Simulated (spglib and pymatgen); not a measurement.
Sr2MgIrO6: one structure

Sr2MgIrO6: cubic, a = 7.9730 Å, b = 7.9730 Å, c = 7.9730 Å, α = 90.00°, β = 90.00°, γ = 90.00°.

**Question.** Compute d for (1 -2 3) and (1 0 -1) and their interplanar angle.

**Answer.** d(1 -2 3) = 2.131 Å, d(1 0 -1) = 5.638 Å, angle between normals 112.2°; both lie in the zone [121].

**Question.** Compute d for (211) and (123) and their interplanar angle.

**Answer.** d(211) = 3.255 Å, d(123) = 2.131 Å, angle between normals 40.2°; both lie in the zone [1 -5 3].

**Question.** Give the spacings of the planes (012) and (1 3 -1) and the angle between them.

**Answer.** d(012) = 3.566 Å, d(1 3 -1) = 2.404 Å, angle between normals 82.3°; both lie in the zone [-7 2 -1].

Structure: Materials Project mp-16307, relaxed with DFT. (spglib and pymatgen; tolerance 0.01 Å.)
